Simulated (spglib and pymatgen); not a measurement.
# Ce(AlGe)₂ in P-3m1

Space group P-3m1 (No. 164); a = 4.2912 Å, b = 4.2912 Å, c = 6.8758 Å, α = 90.00°, β = 90.00°, γ = 120.00°

```
atom  site  symmetry       x       y       z
----  ----  --------  ------  ------  ------
Ce      1a      -3m.  0.0000  0.0000  0.0000
Al      2d       3m.  0.6667  0.3333  0.3579
Ge      2d       3m.  0.3333  0.6667  0.2644
```

In the conventional cell, repeated periodically, the Al atom at (0.6667, 0.3333, 0.3579) of the first cell is replaced by Sc; no atom relaxes.

Question: Give the symmetry of the changed crystal and its independent sites.

Answer: Trigonal, point group 3m (order 6, from 12), Pearson symbol hP5. Geometry alone; nothing is said of energy. Sites in one of the equivalent settings:

Space group P3m1 (No. 156); a = b = 4.291 Å, c = 6.876 Å, α = β = 90.00°, γ = 120.00°

```csv
atom,site,symmetry,x,y,z
Ce,1a,3m.,0.0000,0.0000,0.0000
Sc,1c,3m.,0.6667,0.3333,0.3579
Al,1b,3m.,0.3333,0.6667,0.6421
Ge,1c,3m.,0.6667,0.3333,0.7356
Ge,1b,3m.,0.3333,0.6667,0.2644
```

Structure: Materials Project mp-7101, relaxed with DFT. By spglib and pymatgen, symprec 0.01 Å.
